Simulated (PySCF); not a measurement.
Positional isomers: styrene silyl+vinyl. All species are isolated molecules in the gas phase. One relaxed conformer stands for each flexible species; it need not be the lowest. Strings in code marks are SMILES.

Calculation: PySCF 2.14.0 with B3LYP-D3(BJ)/def2-TZVP // B3LYP-D3(BJ)/def2-SVP. All candidates: neutral, multiplicity 1. B3LYP has the VWN-RPA correlation part, as in Gaussian. Excitations are Tamm–Dancoff values on a coarser integration grid. The basis has no diffuse functions, so Rydberg states are missing or too high.

The T1 excitation (TDA) is 2.66 eV and the brightest of the four lowest singlets (TDA) is 4.40 eV. The HOMO–LUMO gap is 4.37 eV.

Q: Identify which member has these values.
A) `C=C/C=C/c1cccc([SiH3])c1` (C–C–C–C torsion -180°, C–C–C–C torsion 1°)
B) `C=C/C=C/c1ccc([SiH3])cc1` (C–C–C–C torsion 180°, C–C–C–C torsion -2°)
C) `C=C/C(=C/[SiH3])c1ccccc1` (C–C–C–C torsion -174°, C–C–C–C torsion -118°)
D) `C=C/C=C\c1ccc([SiH3])cc1` (C–C–C–C torsion 175°, C–C–C–C torsion 148°)

A: D, `C=C/C=C\c1ccc([SiH3])cc1` (C–C–C–C torsion 175°, C–C–C–C torsion 148°). The others give `C=C/C=C/c1ccc([SiH3])cc1` (C–C–C–C torsion 180°, C–C–C–C torsion -2°): 2.45 eV, 4.33 eV, 4.10 eV; `C=C/C=C/c1cccc([SiH3])c1` (C–C–C–C torsion -180°, C–C–C–C torsion 1°): 2.49 eV, 4.52 eV, 4.17 eV; `C=C/C(=C/[SiH3])c1ccccc1` (C–C–C–C torsion -174°, C–C–C–C torsion -118°): 2.96 eV, 4.71 eV, 4.95 eV
